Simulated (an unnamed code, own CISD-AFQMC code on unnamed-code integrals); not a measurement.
HFOSi, SMILES `O[Si]F` (lower singlet; H–O–Si–F torsion 0°) (charge 0, multiplicity 1). This singlet lies 3.05 eV below the relaxed triplet at the level composite: frozen-core CCSD(T) with HF/cc-pVQZ and the correlation energy extrapolated as X^-3 from cc-pVTZ and cc-pVQZ, plus CCSDT(Q) minus CCSD(T) in cc-pVDZ // PBE0-D3(BJ)/def2-TZVP (unnamed code).

Z-matrix (Å, degrees):
```
O
H 1 0.9631
Si 1 1.6372 2 120.17
F 3 1.6200 1 101.55 2 0.00
```
Charge 0, spin multiplicity 1.

Frozen-core energies in cc-pVDZ from the unnamed code at a geometry from PBE0-D3(BJ)/def2-TZVP; the HF reference has <S^2> = 0.00 and the T1 diagnostic is 0.016.

```
level    energy (Ha)
-------  -----------
HF        -463.89129
MP2       -464.34600
CCSD      -464.36207
CCSD(T)   -464.37203
```

Estimate the energies of CCSDT, phaseless AFQMC, CISD trial (own CISD-AFQMC code on the unnamed code integrals; ±0.40 mHa) and CCSDT(Q), and give each level's difference from CCSDT(Q).


| level | energy (Ha) | difference from CCSDT(Q) (mHa) |
|---|---|---|
| MP2 | -464.34600 | 27.92 |
| CCSD | -464.36207 | 11.85 |
| CCSD(T) | -464.37203 | 1.89 |
| CCSDT | -464.37257 | 1.35 |
| phaseless AFQMC, CISD trial (own CISD-AFQMC code on the unnamed code integrals; ±0.40 mHa) | -464.37372 | 0.20 |
| CCSDT(Q) | -464.37392 | 0.00 |
